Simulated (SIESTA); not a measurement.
Worked example: self-consistent single point of MgBr2 (P-3m1, 3 atoms in the cell) in SIESTA.

Method of the run: LDA PW92, numerical atomic orbitals TZP, PseudoDojo LDA standard norm-conserving potentials (rewritten from UPF to PSML) (SIESTA).

The change in words: lattice scaled by 0.98. Reference geometry:
```
MgBr2
1.0
    3.76142     0.00000     0.00000
   -1.88071     3.25748     0.00000
    0.00000     0.00000     6.24251
Mg Br
1 2
Cartesian
  0.00000   0.00000   0.00000
  0.00000   2.17166   1.45750
  1.88071   1.08583   4.78501
```

Reference input (self-consistent single point, DFT, LDA PW92, numerical atomic orbitals TZP, PseudoDojo LDA standard norm-conserving potentials (rewritten from UPF to PSML)): XC.functional = LDA; XC.authors = PW92; potentials = PseudoDojo LDA standard; PAO.BasisSize = TZP; PAO.EnergyShift = 0.005 Ry; MeshCutoff = 300 Ry; kgrid.MonkhorstPack = 10 10 6; OccupationFunction = FD; ElectronicTemperature = 10 K; MaxSCFIterations = 150; SCF.Mixer.Method = Pulay; SCF.Mixer.Weight = 0.1. This run's input differs from it in these lines:

```diff
@@ -12,5 +12,5 @@
 %block LatticeVectors
-     3.761419000    0.000000000    0.000000000
-    -1.880709000    3.257484000    0.000000000
-     0.000000000    0.000000000    6.242512000
+     3.686191000    0.000000000    0.000000000
+    -1.843095000    3.192334000    0.000000000
+     0.000000000    0.000000000    6.117662000
 %endblock LatticeVectors
@@ -19,4 +19,4 @@
      0.000000000    0.000000000    0.000000000  1
-    -0.000001547    2.171657086    1.457501702  2
-     1.880711547    1.085826914    4.785010298  2
+    -0.000001510    2.128223731    1.428351724  2
+     1.843097510    1.064110269    4.689310276  2
 %endblock AtomicCoordinatesAndAtomicSpecies
```

The program printed (abridged):

```
        iscf     Eharris(eV)        E_KS(eV)     FreeEng(eV)     dDmax    Ef(eV) dHmax(eV)
   scf:    1    -2470.168173    -2474.866368    -2474.866368  1.578470 -3.391948  5.670938
   scf:    2    -2475.077084    -2474.976270    -2474.976270  0.014817 -3.738569  4.754512
   scf:    3    -2475.179472    -2475.130935    -2475.130935  0.068880 -5.078767  1.314831
   scf:    4    -2475.159783    -2475.149753    -2475.149753  0.030789 -5.653406  0.350779
   scf:    5    -2475.146014    -2475.148446    -2475.148446  0.015670 -5.920624  0.232552
   scf:    6    -2475.151648    -2475.150473    -2475.150473  0.006889 -5.860181  0.025687
   scf:    7    -2475.150516    -2475.150496    -2475.150496  0.000569 -5.857482  0.014547
   scf:    8    -2475.150510    -2475.150507    -2475.150507  0.000642 -5.853928  0.002255
   scf:    9    -2475.150508    -2475.150508    -2475.150508  0.000103 -5.854485  0.000053
   scf:   10    -2475.150508    -2475.150508    -2475.150508  0.000002 -5.854463  0.000056
SCF Convergence by DM+H criterion
max |DM_out - DM_in|         :     0.0000022935
max |H_out - H_in|      (eV) :     0.0000558398
SCF cycle converged after 10 iterations

Using DM_out to compute the final energy and forces

siesta: E_KS(eV) =            -2475.1505

siesta: E_KS - E_eggbox =     -2475.1505

siesta: Atomic forces (eV/Ang):
     1    0.000000   -0.000000   -0.000000
     2    0.000008   -0.000004    1.070021
     3   -0.000008    0.000004   -1.070021
   Tot    0.000000    0.000000   -0.000000
   Max    1.070021
   Res    0.504413    sqrt( Sum f_i^2 / 3N )
   Max    1.070021    constrained

Stress tensor Voigt[x,y,z,yz,xz,xy] (kbar):      -56.71      -56.71      -56.28        0.00       -0.00        0.00
(Free)E + p*V (eV/cell)    -2472.6088
Target enthalpy (eV/cell)    -2475.1505

   [... lines left out ...]
siesta: FreeEng =     -2475.150508
siesta: Cell volume =         71.989911 Ang**3
siesta:          56.56670606         82.45225094  kBar
   [... lines left out ...]

              0.010
   3  7.069   1.538  -0.040   0.295   1.485   1.888   1.485  -0.163  -0.246
             -0.163   0.370   0.186   0.370   0.010   0.015   0.012   0.015

              0.010

mulliken: Qtot =       24.000

Mulliken Atomic Populations:
Atom #   charge [q] valence [e]  Species
     1     0.137087    9.862913  Mg
     2    -0.068543    7.068543  Br
     3    -0.068543    7.068543  Br
 Total    -0.000000
```

The run converged in 10 iterations. Against the reference run the free energy rises by 35.6 meV/atom, the pressure goes from 2.12 to 5.66 GPa, the largest force goes from 0.605 to 1.070 eV/Å and the gap on the mesh goes from 4.635 to 4.971 eV.

The starting cell comes from a database of computed structures (which also holds hypothetical and non-ambient phases and stackings), without a prior relaxation at this level. Its lattice was rescaled by a random factor within 2.5 % of one. For this run, on top of that: lattice scaled by 0.98. Values carry the incompleteness of an atom-centred basis. With a pressure of about 6 GPa the cell is away from its equilibrium volume at this level. Forces in this geometry exceed 1 eV/Å.
